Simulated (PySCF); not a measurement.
Precursor series Mo Cl-CH3. Isolated molecules, 0 K electronic values unless said otherwise. One relaxed conformer stands for each flexible species; it need not be the lowest.

Quantity: redistribution energy (mixed species minus the weighted end members), in eV.

Level 1: B3LYP-D3(BJ)/def2-TZVP // PBE-D3(BJ)/def2-SVP (PySCF)
Level 2: PBE-D3(BJ)/def2-TZVP // PBE-D3(BJ)/def2-SVP (PySCF)
Level 3: B3LYP/6-311+G** (LANL2DZ on Mo) // PBE-D3(BJ)/def2-SVP (PySCF)
Level 4: BP86/6-31G* (LANL2DZ on Mo) // PBE-D3(BJ)/def2-SVP (PySCF)

| species | level 2 | level 3 | level 4 |
|---|---|---|---|
| 5 of 6 Cl replaced by CH3: [Mo(Cl)(CH3)5] | -0.378 | -0.57 | -0.46 |
| 4 of 6 Cl replaced by CH3: [Mo(Cl)2(CH3)4] | -0.387 | -0.71 | -0.54 |
| 1 of 6 Cl replaced by CH3: [Mo(Cl)5(CH3)] | -0.068 | -0.327 | -0.185 |

### Question
What does level 1 give for each?

### Answer

- 5 of 6 Cl replaced by CH3: [Mo(Cl)(CH3)5]: -0.49
- 4 of 6 Cl replaced by CH3: [Mo(Cl)2(CH3)4]: -0.58
- 1 of 6 Cl replaced by CH3: [Mo(Cl)5(CH3)]: -0.196
